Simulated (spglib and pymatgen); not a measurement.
Space group P2₁/m (No. 11); a = 9.820 Å, b = 3.943 Å, c = 13.524 Å, α = γ = 90.00°, β = 111.20°

| atom | site | symmetry | x | y | z |
|---|---|---|---|---|---|
| Nd | 2e | m | 0.8308 | 0.2500 | 0.4160 |
| Nd | 2e | m | 0.6767 | 0.2500 | 0.0859 |
| Nd | 2e | m | 0.3899 | 0.7500 | 0.3365 |
| Ti | 2e | m | 0.0516 | 0.7500 | 0.0929 |
| Ti | 2e | m | 0.0516 | 0.2500 | 0.7330 |
| Ti | 2e | m | 0.2786 | 0.2500 | 0.0982 |
| Se | 2e | m | 0.3191 | 0.2500 | 0.4807 |
| Se | 2e | m | 0.3614 | 0.2500 | 0.7537 |
| O | 2e | m | 0.1238 | 0.7500 | 0.2461 |
| O | 2e | m | 0.3607 | 0.2500 | 0.2404 |
| O | 2e | m | 0.4153 | 0.2500 | 0.0299 |
| O | 2e | m | 0.0263 | 0.2500 | 0.5859 |
| O | 2e | m | 0.2475 | 0.7500 | 0.0730 |
| O | 2e | m | 0.9063 | 0.2500 | 0.2627 |
| O | 2e | m | 0.0613 | 0.2500 | 0.0705 |
| O | 2e | m | 0.1398 | 0.2500 | 0.8918 |

### Question
Expand the sites to the full conventional cell.

### Answer
32 atoms, in fractional coordinates:

```
atom       x       y       z
----  ------  ------  ------
Nd    0.1692  0.7500  0.5840
Nd    0.8308  0.2500  0.4160
Nd    0.3233  0.7500  0.9141
Nd    0.6767  0.2500  0.0859
Nd    0.3899  0.7500  0.3365
Nd    0.6101  0.2500  0.6635
Ti    0.0516  0.7500  0.0929
Ti    0.9484  0.2500  0.9071
Ti    0.0516  0.2500  0.7330
Ti    0.9484  0.7500  0.2670
Ti    0.2786  0.2500  0.0982
Ti    0.7214  0.7500  0.9018
Se    0.3191  0.2500  0.4807
Se    0.6809  0.7500  0.5193
Se    0.3614  0.2500  0.7537
Se    0.6386  0.7500  0.2463
O     0.1238  0.7500  0.2461
O     0.8762  0.2500  0.7539
O     0.3607  0.2500  0.2404
O     0.6393  0.7500  0.7596
O     0.4153  0.2500  0.0299
O     0.5847  0.7500  0.9701
O     0.0263  0.2500  0.5859
O     0.9737  0.7500  0.4141
O     0.2475  0.7500  0.0730
O     0.7525  0.2500  0.9270
O     0.0937  0.7500  0.7373
O     0.9063  0.2500  0.2627
O     0.0613  0.2500  0.0705
O     0.9387  0.7500  0.9295
O     0.1398  0.2500  0.8918
O     0.8602  0.7500  0.1082
```

Coordinates from mp-18647 of the Materials Project (computed, not measured). Analysis: spglib and pymatgen, 0.01 Å.
